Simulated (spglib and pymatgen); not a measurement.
```cif
data_Cd4O12Ti4
_chemical_formula_sum 'Ti4 Cd4 O12'
_space_group_name_H-M_alt 'Pmc21'
_space_group_IT_number 26
_space_group_name_Hall 'P 2c -2'
_cell_length_a 7.69216
_cell_length_b 5.40075
_cell_length_c 5.52301
_cell_angle_alpha 90.000
_cell_angle_beta 90.000
_cell_angle_gamma 90.000
loop_
_atom_site_label
_atom_site_type_symbol
_atom_site_symmetry_multiplicity
_atom_site_Wyckoff_symbol
_atom_site_fract_x
_atom_site_fract_y
_atom_site_fract_z
_atom_site_occupancy
Ti1 Ti 4 c 0.25075 0.24343 0.16841 1
Cd1 Cd 2 b 0.50000 0.73900 0.19460 1
Cd2 Cd 2 a 0.00000 0.24974 0.61670 1
O1 O 4 c 0.20476 0.04985 0.84138 1
O2 O 4 c 0.29751 0.44458 0.43941 1
O3 O 2 b 0.50000 0.16199 0.11098 1
O4 O 2 a 0.00000 0.33674 0.16941 1
```

Compute the powder pattern for Co Kα radiation (λ = 1.79026 Å).

Simulated powder pattern, Co Kα, λ = 1.79026 Å (kinematic, ideal powder, no thermal factors, no anomalous dispersion; the 30 strongest lines at most, above 1 %, up to 2θ = 90°):

| 2θ (°) | d (Å) | I/Imax (%) | hkl |
|---|---|---|---|
| 26.81 | 3.861 | 16 | (011) |
| 26.92 | 3.846 | 9.0 | (200) |
| 30.07 | 3.451 | 7.1 | (111) |
| 37.83 | 2.762 | 24 | (002) |
| 38.35 | 2.725 | 100 | (211) |
| 38.72 | 2.700 | 25 | (020) |
| 40.29 | 2.599 | 4.0 | (102) |
| 45.52 | 2.314 | 1.7 | (121) |
| 47.04 | 2.243 | 12 | (202) |
| 47.79 | 2.210 | 12 | (220) |
| 49.55 | 2.136 | 3.4 | (311) |
| 55.24 | 1.931 | 25 | (022) |
| 55.48 | 1.923 | 15 | (400) |
| 56.90 | 1.879 | 3.0 | (302) |
| 57.11 | 1.873 | 4.8 | (122) |
| 62.50 | 1.725 | 2.6 | (222) |
| 62.67 | 1.721 | 3.5 | (411) |
| 63.06 | 1.712 | 2.0 | (031) |
| 63.57 | 1.699 | 8.0 | (113) |
| 68.66 | 1.587 | 14 | (213) |
| 69.11 | 1.578 | 9.9 | (402) |
| 69.70 | 1.566 | 11 | (420) |
| 69.84 | 1.564 | 22 | (231) |
| 76.79 | 1.441 | 4.0 | (313) |
| 80.83 | 1.381 | 2.2 | (004) |
| 82.14 | 1.362 | 13 | (422) |
| 82.39 | 1.359 | 2.4 | (104) |
| 83.05 | 1.350 | 3.2 | (040) |
| 88.87 | 1.279 | 2.0 | (431) |
| 89.68 | 1.269 | 2.4 | (133) |

Coordinates from mp-20940 of the Materials Project (computed, not measured). (spglib and pymatgen; tolerance 0.01 Å.)
